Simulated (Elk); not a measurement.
Elk run on Ba (Im-3m, 1 atom in the cell): self-consistent single point.

Method of the run: PBE, all-electron FP-LAPW, Elk's shipped species files, APW+lo basis with extra local orbitals in Elk.

The change in words: lattice scaled by 0.98; nxlo: default → 3; lorbcnd: default → true. Reference geometry:
```xyz
1
Lattice="-2.4975 2.4975 2.4975 2.4975 -2.4975 2.4975 2.4975 2.4975 -2.4975" Properties=species:S:1:pos:R:3 pbc="T T T"
Ba     0.0000     0.0000     0.0000
```

Reference input (self-consistent single point, DFT, PBE, all-electron FP-LAPW, Elk's shipped species files, default APW+lo basis): xctype = 20; swidth = 0.00367493 Ha; ngridk = 6 6 6; maxscl = 100. This run's input differs from it in these lines:

```diff
@@ -5,2 +5,8 @@
   20
+
+nxlo
+  3
+
+lorbcnd
+  .true.
 
@@ -13,3 +19,3 @@
 scale
-  8.174407741
+  8.010919587
```

Output (repeated stretches shortened):

```
│ Self-consistent loop started │
│ Loop number : 1 │
 total energy                :     -8142.12766550
│ Loop number : 2 │
 total energy                :     -8142.11867481
RMS change in Kohn-Sham potential (target) :   0.9287551899E-01 (  0.1000000000E-05)
Absolute change in total energy (target)   :   0.8990689419E-02 (  0.1000000000E-03)
│ Loop number : 3 │
 total energy                :     -8141.82128458
RMS change in Kohn-Sham potential (target) :   0.8102176034E-01 (  0.1000000000E-05)
Absolute change in total energy (target)   :   0.2996379025     (  0.1000000000E-03)
│ Loop number : 4 │
   [... lines left out ...]
Absolute change in total energy (target)   :   0.1619977395E-02 (  0.1000000000E-03)
│ Loop number : 12 │
 total energy                :     -8139.44539960
RMS change in Kohn-Sham potential (target) :   0.3070624874E-06 (  0.1000000000E-05)
Absolute change in total energy (target)   :   0.4232214142E-03 (  0.1000000000E-03)
│ Loop number : 13 │
 total energy                :     -8139.44540663
RMS change in Kohn-Sham potential (target) :   0.1141365668E-06 (  0.1000000000E-05)
Absolute change in total energy (target)   :   0.9877384491E-04 (  0.1000000000E-03)
Convergence targets achieved

│ Loop number : 14 │

Energies :
 Fermi                       :     0.169575707615
 total energy                :     -8139.44540937

Density of states at Fermi energy :    44.40374464
 (states/Hartree/unit cell)

Estimated indirect band gap :   0.4364158049E-02
 from k-point     13 to k-point      7
Estimated direct band gap   :   0.6264654942E-02
 at k-point     13

Charges :
 core                        :    36.00000000
 valence                     :    20.00000000
 interstitial                :    2.349934732
 muffin-tins (core leakage)
  species :    1 (Ba)
   atom    1                 :    53.65006527     (  0.5282794042E-05)
 total in muffin-tins        :    53.65006527
 total calculated charge     :    55.99843454
 total charge                :    56.00000000
 error                       :   0.1565457257E-02

│ Self-consistent loop stopped │
```

The run converged in 14 iterations. The count includes the last loop, which Elk runs after its targets are met. Against the reference run the free energy rises by 13.0 meV/atom.

The starting cell has typed, rounded lattice constants, without a prior relaxation at this level. Its lattice was rescaled by up to half a per cent. For this run, on top of that: lattice scaled by 0.98. Values depend on the basis (sphere radii, cutoffs, local orbitals), which need not be converged. The log's line on a gap gives a spacing of levels on this mesh, which the program prints for metals too.
